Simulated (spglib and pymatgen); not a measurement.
Film: Cs2RbScF6, Fm-3m (No. 225), a = b = c = 9.5191 Å, α = β = γ = 90.00°.

Substrate: Cu, Fm-3m (No. 225), a = b = c = 3.5774 Å, α = β = γ = 90.00°; face (110).

### Question
Find a small coincidence cell for low-index faces of Cs2RbScF6 on Cu (110), and its misfit.

### Answer
Several could match; the one computed here: lattice matching after Zur and McGill, cells up to 250 Å², about 3 % in length and 1 % in angle, strain as put on the film; geometry alone, chemistry at the interface ignored.

```json
[
 {"film face": "(001)", "film meshes": "none", "substrate meshes": "–", "area (Å²)": "–", "side 1 (Å)": "–", "side 2 (Å)": "–", "angle (°)": "–", "strain 1 (%)": "–", "strain 2 (%)": "–"},
 {"film face": "(110)", "film meshes": "3", "substrate meshes": "22", "area (Å²)": "199.1", "side 1 (Å)": "11.86", "side 2 (Å)": "16.78", "angle (°)": "90.0", "strain 1 (%)": "+1.8", "strain 2 (%)": "+1.8"},
 {"film face": "(111)", "film meshes": "none", "substrate meshes": "–", "area (Å²)": "–", "side 1 (Å)": "–", "side 2 (Å)": "–", "angle (°)": "–", "strain 1 (%)": "–", "strain 2 (%)": "–"},
 {"film face": "(211)", "film meshes": "none", "substrate meshes": "–", "area (Å²)": "–", "side 1 (Å)": "–", "side 2 (Å)": "–", "angle (°)": "–", "strain 1 (%)": "–", "strain 2 (%)": "–"}
]
```

Cu: The structure is the DFT-relaxed one (GGA, GGA+U or r2SCAN) of Materials Project entry mp-30.

Structure: Materials Project mp-1111963, relaxed with DFT. Worked out with spglib and pymatgen to 0.01 Å.
